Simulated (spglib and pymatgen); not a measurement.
Space group Fm-3m (No. 225); a = b = c = 9.9018 Å, α = β = γ = 90.00°

| atom | site | symmetry | x | y | z |
|---|---|---|---|---|---|
| Co | 32f | .3m | 0.1263 | 0.1263 | 0.1263 |
| Rh | 4b | m-3m | 0.5000 | 0.5000 | 0.5000 |
| S | 8c | -43m | 0.2500 | 0.2500 | 0.2500 |
| S | 24e | 4m.m | 0.0000 | 0.0000 | 0.2558 |

Task: Do the factor-group analysis of the Γ-point phonons.

Result: Point group m-3m, 17 atoms in the primitive cell, 51 modes. Γ = 2A1g + 2Eg + 2T1g + 4T2g + A2u + Eu + 6T1u + 2T2u. Acoustic: T1u. IR active: 5T1u. Raman active: 2A1g + 2Eg + 4T2g. Silent: 2T1g + A2u + Eu + 2T2u. (Labels as in phonopy's character tables, standard setting.)

Structure: Materials Project mp-1188878, relaxed with DFT. By spglib and pymatgen, symprec 0.01 Å.
